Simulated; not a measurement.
# The gap of Ba2NbGaSeO5 (double perovskite-derived) (I4mm): a ladder of methods and an error budget, part 2 of 2

The study climbs from cheap functionals to G0W0 on Ba2NbGaSeO5 (double perovskite-derived) (I4mm) and then asks what each convergence step is worth.

Density functionals, hybrids, G0W0, plane waves, PAW. Known limits of the many-body steps: not at the basis limit; no spin-orbit coupling.

So far. Step 3 (PBEsol bands): The gap is indirect, with the least direct gap 0.58 eV higher. The relaxed cell has a = 5.851, c = 9.006 Å (conventional setting).

## (4) PBEsol+SOC

The many-body steps leave out spin-orbit coupling, so its effect is taken from a two-component run, with twice the bands.

This step: DFT, PBEsol with spin-orbit coupling, plane waves, PAW.

The input, input.yaml:

```yaml
crystal:
  lattice:
    - [-2.9256865648, 2.9256865648, 4.5029001588]
    - [2.9256865648, -2.9256865648, 4.5029001588]
    - [2.9256865648, 2.9256865648, -4.5029001588]
  atoms:
    - { symbol: Ba, position: [0.2874781512, 0.7874781512, 0.5] }
    - { symbol: Ba, position: [0.7874781512, 0.2874781512, 0.5] }
    - { symbol: Ga, position: [-0.0289891922, -0.0289891922, 0.0] }
    - { symbol: Nb, position: [0.5267087459, 0.5267087459, 0.0] }
    - { symbol: O, position: [0.2524310331, 0.2524310331, 0.5290486894] }
    - { symbol: Se, position: [0.2245059624, 0.2245059624, 0.0] }
    - { symbol: O, position: [0.751191428, 0.751191428, 0.0] }
    - { symbol: O, position: [0.7233823437, 0.7233823437, 0.4709513106] }
    - { symbol: O, position: [0.7233823437, 0.2524310331, 0.0] }
    - { symbol: O, position: [0.2524310331, 0.7233823437, 0.0] }
kpoints:
  mp_grid: { grid: [6, 6, 6] }
  band_path:
    path:
      - [0.0, 0.0, 0.0]
      - [0.0, 0.0, 0.5]
      - [0.25, 0.25, 0.25]
      - [0.0, 0.5, 0.0]
      - [0.5, 0.5, -0.5]
      - [0.375, 0.625, -0.375]
      - [-0.375, 0.375, 0.375]
      - [-0.25, 0.25, 0.5]
    npoints: 1
hamiltonian:
  xc: pbesol
scf:
  occupations: { method: fermi_dirac, width: 0.02 }
  n_extra_bands: 14
magnetization:
  noncollinear: true
  spin_orbit: true
output:
  eigenvalues: true
  forces: true
  stress: true
  write_density: true
  write_potential: true
  elf: true
  volumetric_format: npy
```

Run with:

```console
> dft run input.yaml --threads 4 --pin off --max-ram 17510MiB --backend cpu --events-out ev --progress --plain --runs-dir out
```

Numbers of over 12 decimals in the logs are rounded to 6 here.

Log:

```text
[...]
non-collinear run that drives no moment, with spin-orbit: no starting moment large enough to seed its density (crystal.atoms[].spin), no starting occupations that ask for one, no magnetisation constraint and no magnetic field, so the semilocal B_xc is pinned to zero
Crystal: 10 atoms, lattice volume = 154.173 Å³
[...]
k-point 1: bands = [... 88 lower, 10.1636, 10.1956, 10.4319, 10.4598, 12.6576, 12.7054, 12.8775, 12.8791, ... 10 higher]
  k-point 2: bands = [... 88 lower, 9.3925, 9.4721, 10.0677, 10.0916, 12.3925, 12.4503, 12.9038, 12.9062, ... 10 higher]
  k-point 29: bands = [... 88 lower, 9.9763, 9.9763, 10.0948, 10.0948, 11.7910, 11.7910, 13.0246, 13.0246, ... 10 higher]
[key lines of the parts left out:]
SCF converged after 12 iterations
Magnetization: |M| = 0.0000 μB,  M = (+0.0000, +0.0000, +0.0000) μB
Free energy (F): -28212.934734 eV
Fermi energy:    11.242512 eV
P = ⅓ Tr σ = -0.0121 GPa (-0.121 kbar)
```

It took 1.7 min on 4 threads of Arm Neoverse V1, shared host; peak memory 2.1 GiB.

Numbers from this step:

| Quantity | Value |
| --- | --- |
| pressure | -0.01209 GPa |
| gap | 1.098 eV |
| valence top at | Γ |
| conduction bottom at | M |
| least direct gap | 1.696 eV |

The gap stands −0.08 eV against PBEsol.

## (5) r2SCAN

The meta-GGA depends on the orbitals through the kinetic-energy density, which usually opens the gap somewhat.

This step: DFT, r2SCAN, plane waves, PAW.

input.yaml: that of step 4 with these lines changed.

```diff
@@ -30,9 +30,6 @@
 hamiltonian:
-  xc: pbesol
+  xc: r2scan
 scf:
-  occupations: { method: fermi_dirac, width: 0.02 }
-  n_extra_bands: 14
-magnetization:
-  noncollinear: true
-  spin_orbit: true
+  occupations: { method: fixed }
+  n_extra_bands: 7
 output:
```

Log:

```text
[...]
Crystal: 10 atoms, lattice volume = 154.173 Å³
Basis set: ecut = 500 eV, 3921 PW (Γ), exchange–correlation on 180×180×180 points (64 copies of the dense FFT grid, shifted against one another)
Bands: 53, of which v1, the nominal top of the filled ones, is band 46 counted from 1 (45 counted from 0)
Symmetry: 8 space group operations
[...]
k-point 0: bands = [... 42 lower, 9.2257, 9.8023, 10.5346, 10.5346, 13.0858, 13.0858, 13.2721, 13.3113, ... 3 higher]
  k-point 1: bands = [... 42 lower, 9.0215, 9.5708, 10.1160, 10.3322, 12.9912, 13.0958, 13.4070, 13.6202, ... 3 higher]
  k-point 2: bands = [... 42 lower, 8.6217, 9.1568, 9.2998, 9.9731, 12.7651, 13.1235, 13.4212, 13.6591, ... 3 higher]
  k-point 29: bands = [... 42 lower, 8.4318, 9.2060, 9.9567, 9.9567, 12.1055, 13.2788, 13.4355, 13.4355, ... 3 higher]
[key lines of the parts left out:]
SCF converged after 9 iterations
Free energy (F): -28615.188029 eV
Fermi energy:    10.534594 eV
P = ⅓ Tr σ = 2.4099 GPa (24.099 kbar)
```

It took 21 s on 4 threads; peak memory 0.96 GiB; 81 s of CPU time.

Numbers from this step:

```
pressure             : 2.410 GPa
gap                  : 1.571 eV
valence top at       : Γ
conduction bottom at : M
least direct gap     : 2.149 eV
```

The gap stands +0.39 eV against PBEsol.

## (6) HSE06

HSE06 mixes in a quarter of exact exchange at short range. Exchange couples all pairs of k points, which makes a full band path dear, so levels are read on the mesh and at chosen points.

This step: DFT, HSE06, plane waves, PAW.

input.yaml: that of step 5 with these lines changed.

```diff
@@ -17,3 +17,3 @@
 kpoints:
-  mp_grid: { grid: [6, 6, 6] }
+  mp_grid: { grid: [4, 4, 4] }
   band_path:
@@ -30,3 +30,3 @@
 hamiltonian:
-  xc: r2scan
+  xc: hse06
 scf:
@@ -36,7 +36 @@
   eigenvalues: true
-  forces: true
-  stress: true
-  write_density: true
-  write_potential: true
-  elf: true
-  volumetric_format: npy
```

Log:

```text
[...]
davidson cushion auto → on  (no smearing: the cushion is to keep the highest requested band from converging to the state above it; pin scf.eigensolver.cushion to override)
Crystal: 10 atoms, lattice volume = 154.173 Å³
Basis set: ecut = 420 eV, 3023 PW (Γ)
Bands: 53, of which v1, the nominal top of the filled ones, is band 46 counted from 1 (45 counted from 0)
Symmetry: 8 space group operations
[...]
k-points: 13 of 64 (time reversal used)
[...]
Fermi energy:    10.119899 eV
[...]
--- Band table (eV; the first three rows and the last of 13) ---
  k-point 0: bands = [... 42 lower, 8.4723, 9.3628, 10.1199, 10.1199, 13.3880, 13.3880, 13.5416, 13.5755, ... 3 higher]
  k-point 1: bands = [... 42 lower, 8.0539, 8.9302, 9.1814, 9.6836, 13.2021, 13.4155, 13.8772, 13.8841, ... 3 higher]
  k-point 2: bands = [... 42 lower, 7.5526, 8.1257, 8.6898, 9.3388, 12.6148, 13.4526, 13.6947, 14.1640, ... 3 higher]
  k-point 12: bands = [... 42 lower, 7.6877, 8.4515, 9.5068, 9.5068, 12.3239, 13.6068, 13.7805, 13.7805, ... 3 higher]
[key lines of the parts left out:]
Free energy (F): -28562.907960 eV
```

Wall time 2.5 min (4 threads); peak memory 4 GiB.

This step gave:

```yaml
gap: 2.204 eV
valence_top_at: Γ
conduction_bottom_at: M
least_direct_gap: 2.817 eV
```

The gap stands +1.02 eV against PBEsol.

## (7) G0W0, 4×4×4 mesh, 116 empty bands, screening to 48 eV

Now the one-shot GW correction: screening in the RPA, then the self-energy of the levels asked for.

This step: G0W0 on PBEsol, plane waves, PAW.

input.yaml: that of step 6 with these lines changed.

```diff
@@ -18,19 +18,11 @@
   mp_grid: { grid: [4, 4, 4] }
-  band_path:
-    path:
-      - [0.0, 0.0, 0.0]
-      - [0.0, 0.0, 0.5]
-      - [0.25, 0.25, 0.25]
-      - [0.0, 0.5, 0.0]
-      - [0.5, 0.5, -0.5]
-      - [0.375, 0.625, -0.375]
-      - [-0.375, 0.375, 0.375]
-      - [-0.25, 0.25, 0.5]
-    npoints: 1
 hamiltonian:
-  xc: hse06
+  xc: pbesol
 scf:
   occupations: { method: fixed }
-  n_extra_bands: 7
-output:
-  eigenvalues: true
+gw:
+  n_empty_bands: 116
+  ecut_chi: 48
+  qp_bands: [v3, c3]
+  qp_kpoints: band_edges
+  screening: { model: contour_deformation }
```

Log:

```text
[...]
Crystal: 10 atoms, lattice volume = 154.173 Å³
Basis set: ecut = 420 eV, 3023 PW (Γ)
Bands: 56, of which v1, the nominal top of the filled ones, is band 46 counted from 1 (45 counted from 0)
Symmetry: 8 space group operations
[...]
k-points: 13 of 64 (time reversal used)
[...]
1    45      9.7385   -19.4178     3.0049   -16.2812  0.7655     9.6064     9.6068  root
[...]
12    46     10.0353   -18.9912     2.5692   -16.2922  0.7805     9.9052     9.9055  root
    12    47     11.7924   -14.0216    -3.4928   -18.9641  0.7920    13.2722    13.2422  root
    12    48     13.0298   -13.0922    -4.6207   -19.2004  0.7641    14.5725    14.5172  root
    12    49     13.2411   -14.4189    -4.3109   -20.1803  0.7494    14.7572    14.6916  root
[key lines of the parts left out:]
SCF converged after 9 iterations
Free energy (F): -28202.377292 eV
Fermi energy:    10.610700 eV
```

It took 96 s on 4 threads; peak memory 1 GiB; 6.1 min of CPU time.

This step gave:

```yaml
bands_summed: 162
rpa_eps_infinity_on_this_mesh_eigenvalues: 6.119, 6.119, 6.197
plane_waves_in_the_screening_matrix: 121
g0w0_gap_on_the_mesh: 2.690 eV
k_of_the_valence_top: 0, 0, 0
k_of_the_conduction_bottom: -0.5, -0.5, -0.5
starting_gap_on_the_mesh: 1.182 eV
least_direct_g0w0_gap_on_the_computed_points: 3.337 eV
```

The gap on the mesh goes from 1.18 eV to 2.69 eV, a correction of +1.51 eV. Between the two edge states, bare exchange in place of the xc potential would open the gap by 7.60 eV, and correlation takes back 6.09 eV.

## (8) G0W0, 4×4×4 mesh, 460 empty bands, screening to 120 eV

Another rung: the empty bands reach about as high as the screening cutoff, so the two stay in balance.

input.yaml: that of step 7 with these lines changed.

```diff
@@ -23,4 +23,4 @@
 gw:
-  n_empty_bands: 116
-  ecut_chi: 48
+  n_empty_bands: 460
+  ecut_chi: 120.0
   qp_bands: [v3, c3]
```

Log:

```text
[...]
Crystal: 10 atoms, lattice volume = 154.173 Å³
Basis set: ecut = 420 eV, 3023 PW (Γ)
Bands: 56, of which v1, the nominal top of the filled ones, is band 46 counted from 1 (45 counted from 0)
Symmetry: 8 space group operations
[...]
k-points: 13 of 64 (time reversal used)
[...]
SCF iter   1: F=—  HF=-28202.451525 eV  |F-HF|=—  |Δ(HF+E_count)|=         —  Δρ=1.56e-2  dr2=3.50e-1  ethr=1.77e-3  ⟨swp⟩=5.0  Hψ=2525  notcnv=0  defer=88
[...]
SCF iter   9: F=-28202.377292 eV  HF=-28202.377292 eV  |F-HF|=7.56e-9  |Δ(HF+E_count)|=   2.09e-8  Δρ=3.39e-6  dr2=2.31e-8  ethr=1.09e-10  ⟨swp⟩=12.0  Hψ=3153  notcnv=0
SCF 1 converged in 9 iterations: F = -28202.377292 eV  dr2 = 2.31e-8
[...]
G₀W₀ screening: q 1/13
[... further progress lines ...]
[...]
SCF converged after 9 iterations
Free energy (F): -28202.377292 eV
[...]
Internal energy: -28202.377292 eV  (E = F + TS)
E sigma→0 (E₀):  -28202.377292 eV
Fermi energy:    10.610700 eV
[...]
--- Band table (eV; the first three rows and the last of 13) ---
  k-point 0: bands = [... 42 lower, 9.4057, 9.9260, 10.6107, 10.6107, 12.8160, 12.8722, 12.8722, 13.0241, ... 6 higher]
  k-point 1: bands = [... 42 lower, 8.9962, 9.5253, 9.7385, 10.2319, 12.6230, 12.8940, 13.2846, 13.3036, ... 6 higher]
  k-point 2: bands = [... 42 lower, 8.5328, 8.7983, 9.3235, 9.9353, 12.0383, 12.9271, 13.1418, 13.5673, ... 6 higher]
  k-point 12: bands = [... 42 lower, 8.6169, 9.3853, 10.0353, 10.0353, 11.7924, 13.0298, 13.2411, 13.2411, ... 6 higher]
[...]
0    44      9.9260   -22.6342     2.9369   -19.3579  0.7476     9.5848     9.5866  root
     0    45     10.6107   -19.3928     2.0417   -16.7391  0.7754     9.9928     9.9986  root
     0    46     10.6107   -19.3928     2.0417   -16.7391  0.7754     9.9928     9.9986  root
     0    47     12.8160   -12.6275    -4.1323   -17.6013  0.7842    13.6675    13.6575  root
     0    48     12.8722   -14.0266    -4.6150   -19.5612  0.7496    13.8092    13.7918  root
     0    49     12.8722   -14.0266    -4.6150   -19.5612  0.7496    13.8092    13.7918  root
     1    44      9.5253   -22.3254     2.9876   -18.9699  0.7451     9.1550     9.1574  root
     1    45      9.7385   -19.4178     2.5159   -16.2812  0.7585     9.1089     9.1178  root
     1    46     10.2319   -19.9283     2.4022   -16.9461  0.7636     9.6459     9.6519  root
     1    47     12.6230   -13.7857    -4.1969   -18.8666  0.7718    13.5191    13.5070  root
     1    48     12.8940   -13.9399    -4.7131   -19.5744  0.7492    13.8334    13.8154  root
     1    49     13.2846   -13.8882    -4.5580   -19.3684  0.7517    14.2263    14.2068  root
     2    44      8.7983   -19.5071     3.0569   -15.7926  0.7353     8.1221     8.1407  root
     2    45      9.3235   -22.5607     3.2383   -18.9450  0.7394     8.9434     8.9461  root
     2    46      9.9353   -20.4908     2.7096   -17.2399  0.7536     9.3881     9.3939  root
     2    47     12.0383   -13.6614    -4.0297   -18.5886  0.7872    12.9453    12.9357  root
     2    48     12.9271   -13.9462    -4.7969   -19.6676  0.7480    13.8703    13.8517  root
     2    49     13.1418   -14.0754    -4.9730   -20.0011  0.7417    14.1175    14.0945  root
     3    44      9.3281   -21.7991     2.9853   -18.3699  0.7460     8.8802     8.8843  root
     3    45     10.1504   -20.3010     2.4373   -17.3261  0.7617     9.6077     9.6128  root
     3    46     10.5273   -19.6877     2.2007   -16.8797  0.7725     9.9142     9.9201  root
     3    47     12.8234   -13.8503    -4.5617   -19.3136  0.7565    13.7407    13.7250  root
     3    48     12.9691   -13.9139    -4.6921   -19.5315  0.7483    13.9132    13.8946  root
     3    49     13.1557   -13.7162    -4.9153   -19.5969  0.7524    14.1406    14.1210  root
[...]
11    48     13.1441   -14.0050    -4.9691   -19.9170  0.7444    14.1088    14.0871  root
    11    49     13.1820   -13.9604    -4.8054   -19.6957  0.7473    14.1325    14.1119  root
    12    44      9.3853   -25.7665     4.9576   -20.4400  0.7159     9.0135     9.0163  root
    12    45     10.0353   -18.9912     2.0271   -16.2922  0.7741     9.3547     9.3634  root
    12    46     10.0353   -18.9912     2.0271   -16.2922  0.7741     9.3547     9.3634  root
    12    47     11.7924   -14.0216    -4.0243   -18.9641  0.7843    12.7207    12.7107  root
    12    48     13.0298   -13.0922    -5.1476   -19.2004  0.7572    14.0095    13.9903  root
    12    49     13.2411   -14.4189    -4.8337   -20.1803  0.7400    14.1910    14.1688  root
```

The job ended after 17 min (4 threads; peak memory 3.4 GiB; 66 min of CPU time).

This step gave:

| Property | Result |
| --- | --- |
| bands summed | 506 |
| RPA ε∞ on this mesh (eigenvalues) | 6.035, 6.035, 6.147 |
| plane waves in the screening matrix | 461 |
| q-points in the mesh | 64 |
| G0W0 gap on the mesh | 2.712 eV |
| k of the valence top | 0, 0, 0 |
| k of the conduction bottom | -0.5, -0.5, -0.5 |
| starting gap on the mesh | 1.182 eV |
| Z at the valence top | 0.7754 |
| Z at the conduction bottom | 0.7843 |
| least direct G0W0 gap on the computed points | 3.347 eV |

Against the run with 4×4×4 mesh, 116 empty bands, screening to 48 eV, the gap moves by +0.02 eV.

Limits: finite bands, cutoff and mesh; no spin-orbit coupling. v1 is the top filled band, c1 the lowest empty one. Levels before and after the correction, in eV, zero at the valence-band top of each column:

```
           conduction bottom  valence top
Kohn-Sham               1.18         0.00
     G0W0               2.71         0.00
```

```
                            level  occupation  energy (eV)
Kohn-Sham                    Γ v3           2       -0.685
Kohn-Sham                 Γ v2-v1           2        0.000
Kohn-Sham                    Γ c1           0        2.205
Kohn-Sham                 Γ c2-c3           0        2.262
Kohn-Sham     (-0.5 -0.5 -0.5) v3           2       -1.225
Kohn-Sham  (-0.5 -0.5 -0.5) v2-v1           2       -0.575
Kohn-Sham     (-0.5 -0.5 -0.5) c1           0        1.182
Kohn-Sham     (-0.5 -0.5 -0.5) c2           0        2.419
Kohn-Sham     (-0.5 -0.5 -0.5) c3           0        2.630
     G0W0                    Γ v3           2       -0.412
     G0W0                 Γ v2-v1           2        0.000
     G0W0                    Γ c1           0        3.659
     G0W0                 Γ c2-c3           0        3.793
     G0W0     (-0.5 -0.5 -0.5) v3           2       -0.982
     G0W0  (-0.5 -0.5 -0.5) v2-v1           2       -0.635
     G0W0     (-0.5 -0.5 -0.5) c1           0        2.712
     G0W0     (-0.5 -0.5 -0.5) c2           0        3.992
     G0W0     (-0.5 -0.5 -0.5) c3           0        4.170
```

How the two edges are built up, in eV (the quasiparticle level is the starting level plus Σx plus Σc less Vxc):

```
      run               edge  start      Σx     Σc     Vxc     Z     QP
162 bands        valence top  10.61  -19.39   2.60  -16.74  0.78  10.55
162 bands  conduction bottom  11.79  -14.02  -3.49  -18.96  0.79  13.24
506 bands        valence top  10.61  -19.39   2.04  -16.74  0.78  10.00
506 bands  conduction bottom  11.79  -14.02  -4.02  -18.96  0.78  12.71
```

## (9) The ladder

Times are wall times on 4 threads of Arm Neoverse V1, shared host, good to a factor of about two. G0W0 rows are gaps on the mesh, lowered by the amount that the mesh misses the start's edges, a rough step that assumes the same correction there.

```
                        level  gap (eV)  least direct gap (eV)     time
                       PBEsol      1.18                   1.76     20 s
                   PBEsol+SOC      1.10                   1.70  1.7 min
                       r2SCAN      1.57                   2.15     21 s
                        HSE06      2.20                   2.82  2.5 min
G0W0@PBEsol (116 empty bands)      2.69                      -     96 s
G0W0@PBEsol (460 empty bands)      2.71                      -   17 min
```

## (10) Adding up the best estimate

```
                                                                   term      eV  running total (eV)
                                             G0W0 on the mesh, top rung   2.712               2.712
to the limit, by a line in one over the bands through the two top rungs  +0.011               2.723
                                         spin-orbit change, from PBEsol  −0.084               2.639
```

## (11) Outcome

| Quantity | Value |
| --- | --- |
| PBEsol gap | 1.18 eV, indirect |
| HSE06 | 2.20 eV |
| G0W0, top rung on the mesh | 2.71 eV |
| best estimate, G0W0@PBEsol with spin-orbit change | 2.64 eV |
| GW settings of the top rung | 4×4×4 mesh, 460 empty bands, screening to 120 eV |
| known limits | one-shot GW, static lattice; one k mesh, untested |

What this shows: The best estimate for G0W0@PBEsol is 2.64 eV, indirect by PBEsol+SOC, against 1.10 eV at the start (both with spin-orbit coupling). The limit rests on the two highest rungs, unchecked by another pair. Among the functionals HSE06 comes nearest: −0.52 eV from the estimate without its spin-orbit term (2.72 eV). All runs took 25 min, 73 % of it in G0W0.

[Paths, hosts, dates, memory and timing lines, banners, echoed tables and standing remarks are left out of the program output.]

[Logs are printed without paths, hosts, clocks, repeated set-up lines and the standing remarks that a program may print on its own settings, such as how far it seeks lower states.]

[Runs of the session that timed out or met a known fault of the program may be left out.]

[Cells called generated may have been cut or substituted from an entry of the Crystallography Open Database or the Materials Project.]

[Hosts, paths, dates, database ids (printed as entryN), source tags and the programs' standing remarks are cut or masked in the printed files.]
